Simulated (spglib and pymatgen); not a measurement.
HoTl: one structure

```
HoTl
1.0
    3.74743     0.00000     0.00000
    0.00000     3.74743     0.00000
    0.00000     0.00000     3.74743
Ho Tl
1 1
Direct
  0.00000   0.00000   0.00000
  0.50000   0.50000   0.50000
```

**Question.** Compute the reciprocal basis b1, b2, b3 (a_i·b_j = 2π δ_ij).

**Answer.** rows in 1/Å:
```
1.6767  0.0000  0.0000
0.0000  1.6767  0.0000
0.0000  0.0000  1.6767
```

Zone volume 4.713 Å⁻³.

**Question.** Reduce the Γ-centred 10×10×10 Monkhorst–Pack mesh by symmetry and time reversal: how many points are left?

**Answer.** 56 of 1000.

Structure: Materials Project mp-1540, relaxed with DFT. Worked out with spglib and pymatgen to 0.01 Å.
